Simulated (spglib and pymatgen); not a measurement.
A powder of SmCuP$_{2}$ is tetragonal.

Simulated powder pattern, Cu Kα, λ = 1.54184 Å (kinematic, ideal powder, no thermal factors, no anomalous dispersion; the 18 strongest lines at most, above 1 %, up to 2θ = 90°):

| 2θ (°) | I/Imax (%) |
|---|---|
| 8.89 | 19 |
| 17.83 | 6.7 |
| 24.09 | 49 |
| 27.27 | 12 |
| 32.77 | 56 |
| 33.71 | 7.1 |
| 36.12 | 20 |
| 38.39 | 100 |
| 47.73 | 24 |
| 48.42 | 30 |
| 54.79 | 11 |
| 59.70 | 20 |
| 61.87 | 16 |
| 66.46 | 11 |
| 70.35 | 15 |
| 70.89 | 9.4 |
| 82.23 | 7.1 |
| 83.62 | 20 |

Index the lines and give the lattice centring and cell parameters.

Centring I, a = b = 3.760 Å, c = 19.894 Å, α = β = γ = 90.00°. Lines: 8.89° (002), 17.83° (004), 24.09° (101), 27.27° (103), 32.77° (105), 33.71° (110), 36.12° (008), 38.39° (114), 47.73° (109), 48.42° (200), 54.79° (211), 59.70° (215), 61.87° (208), 66.46° (1 1 12), 70.35° (219), 70.89° (220), 82.23° (228), 83.62° (314). The structure behind the pattern has space group I4/mmm (No. 139); the lines alone need not fix it.

Structure: Materials Project mp-8287, relaxed with DFT. Worked out with spglib and pymatgen to 0.01 Å.
